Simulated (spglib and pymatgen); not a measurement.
**Y6FeSb2 structure problem**

The cell below is in an arbitrary setting: basis, origin, orientation and order of atoms are not standard.

```
Y6FeSb2
1.0
    5.30799    -3.16693    -5.44011
    7.12870     3.83481    -1.50824
   -0.00832    -9.17727    -0.89701
Fe Sb Y
1 2 6
Direct
  0.37836   0.47624   0.24943
  0.54502   0.64291   0.74943
  0.21169   0.30957   0.74943
  0.87836   0.21001   0.74943
  0.11213   0.74247   0.74943
  0.37836   0.07803   0.24943
  0.64459   0.97624   0.74943
  0.77657   0.47624   0.24943
  0.98015   0.87445   0.24943
```

### Question
Find the space group, the conventional cell and the occupied Wyckoff positions.

### Answer
Hexagonal, point group -6m2, Pearson symbol hP9; the primitive cell holds 9 atoms. Sites, in one of the equivalent choices of origin:

Space group P-62m (No. 189); a = b = 8.2340 Å, c = 4.1507 Å, α = β = 90.00°, γ = 120.00°

```json
[
 {"atom": "Y", "site": "3f", "symmetry": "m2m", "x": "0.2338", "y": "0.2338", "z": "0.0000"},
 {"atom": "Y", "site": "3g", "symmetry": "m2m", "x": "0.6018", "y": "0.6018", "z": "0.5000"},
 {"atom": "Fe", "site": "1b", "symmetry": "-62m", "x": "0.0000", "y": "0.0000", "z": "0.5000"},
 {"atom": "Sb", "site": "2c", "symmetry": "-6..", "x": "0.3333", "y": "0.6667", "z": "0.0000"}
]
```

Structure: Materials Project mp-11202, relaxed with DFT. (spglib and pymatgen; tolerance 0.01 Å.)
